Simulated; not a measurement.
C3H2F3, SMILES [CH]=CC(F)(F)F, multiplicity 2.

Geometry: PBE0-D3(BJ)/def2-SVP. The isomer is the one that the SMILES or the coordinates give; other isomers of the formula were not compared.

Two levels are set side by side: PBE/def2-TZVPD and PBE0/def2-TZVPD. Energy differences of separate SCF runs at the same geometry; the states with an electron removed or added have multiplicity 1 and 1. Differences are taken from unrounded values.

| quantity | PBE |
|---|---|
| vertical ionisation energy (eV) | 10.13 |
| vertical electron affinity (eV) | 0.91 |

Problem. These are the PBE values. What does PBE0 give? (An estimate is asked for; the answer gives what the named calculation found.)

Solution. 
```
quantity                          PBE0  PBE minus PBE0
-------------------------------  -----  --------------
vertical ionisation energy (eV)  10.44           -0.31
vertical electron affinity (eV)   0.82            0.09
```
